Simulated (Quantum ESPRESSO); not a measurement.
```xyz
10
Lattice="0.0000 5.1162 5.1162 5.1162 0.0000 5.1162 5.1162 5.1162 0.0000" Properties=species:S:1:pos:R:3 pbc="T T T"
Rb     7.6743     7.6743     7.6743
Rb     2.5581     2.5581     2.5581
Li     5.1162     5.1162     5.1162
Sc     0.0000     0.0000     0.0000
Cl     2.5032     5.1162     5.1162
Cl     7.7291     5.1162     5.1162
Cl     5.1162     2.5032     5.1162
Cl     5.1162     7.7291     5.1162
Cl     5.1162     5.1162     2.5032
Cl     5.1162     5.1162     7.7291
```
The cell comes from the Materials Project (a computed structure). It is Rb2LiScCl6 in Fm-3m; whether this form has been observed was not checked. Stability against distortions was not tested. The run has no spin polarisation.

A lattice sum over point charges, one formal value an element (Rb +1, Li +1, Sc +3, Cl -1), with no Sternheimer factor, costs far less than a self-consistent run. Taken along the main axis of each site's self-consistent tensor, it gives:

| site | V along that axis, point charges (a.u.) |
|---|---|
| Cl (atoms 5, 6, 7, 8, 9, 10) | 0.050 |

Problem. How do the values of PBE PAW (JTH datasets; density from pw.x of a modified build of Quantum ESPRESSO, gradients reconstructed from it by a script) compare?

Solution. 
| site | Vzz, PAW (a.u.) | PAW over point charges |
|---|---|---|
| Cl | 0.661 | 13 |
  Cores are frozen. Against all-electron runs on small test molecules, this scheme's |Vzz| missed by −3 to −9 % on Cl.
